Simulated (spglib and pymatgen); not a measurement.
```
CELL_PARAMETERS angstrom
      4.25068     0.00000     0.00000
     -2.12534     3.68120     0.00000
      0.00000     0.00000     4.33876
ATOMIC_POSITIONS crystal
  Ce 0.00000 0.00000 0.00000
  Ga 0.66667 0.33333 0.50000
  Ga 0.33333 0.66667 0.50000
```

Problem. Reduce this cell to its standard setting and name the space group.

Solution. Hexagonal, point group 6/mmm, Pearson symbol hP3; the primitive cell holds 3 atoms. Sites, in one of the equivalent choices of origin:

Space group P6/mmm (No. 191); a = 4.251 Å, b = 4.251 Å, c = 4.339 Å, α = 90.00°, β = 90.00°, γ = 120.00°

```csv
atom,site,symmetry,x,y,z
Ce,1a,6/mmm,0.0000,0.0000,0.0000
Ga,2d,-6m2,0.3333,0.6667,0.5000
```

The structure is the DFT-relaxed one (GGA, GGA+U or r2SCAN) of Materials Project entry mp-2209. By spglib and pymatgen, symprec 0.01 Å.
